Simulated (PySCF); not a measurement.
Molecule: disilene, Si2H4, charge 0, multiplicity 1. 
Coordinates optimised at B3LYP-D3(BJ)/def2-TZVP (unnamed code):
```xyz
6

Si    -1.0649    -0.0301     0.1741
Si     1.0649     0.0301    -0.1741
H     -1.8845     1.1541    -0.1595
H     -1.7937    -1.3004    -0.0278
H      1.8845    -1.1541     0.1595
H      1.7937     1.3004     0.0278
```

Dispersion corrections to the total energy (kcal/mol) from the dftd3 and dftd4 libraries through PySCF: D3(BJ) without and D4 with the three-body term, each with the damping fitted for the functional named.

```json
[
 {"functional": "BP86", "D3(BJ)": "-5.05", "D4": "-3.72"},
 {"functional": "BLYP", "D3(BJ)": "-6.34", "D4": "-5.95"},
 {"functional": "PBE0", "D3(BJ)": "?", "D4": "-2.29"},
 {"functional": "PW6B95", "D3(BJ)": "-1.79", "D4": "?"},
 {"functional": "revPBE", "D3(BJ)": "-6.58", "D4": "-7.51"},
 {"functional": "BHLYP", "D3(BJ)": "?", "D4": "-3.84"},
 {"functional": "TPSS", "D3(BJ)": "-3.58", "D4": "-3.65"}
]
```

What belongs in the gaps?


- PBE0, D3(BJ): -2.49
- PW6B95, D4: -2.34
- BHLYP, D3(BJ): -4.65
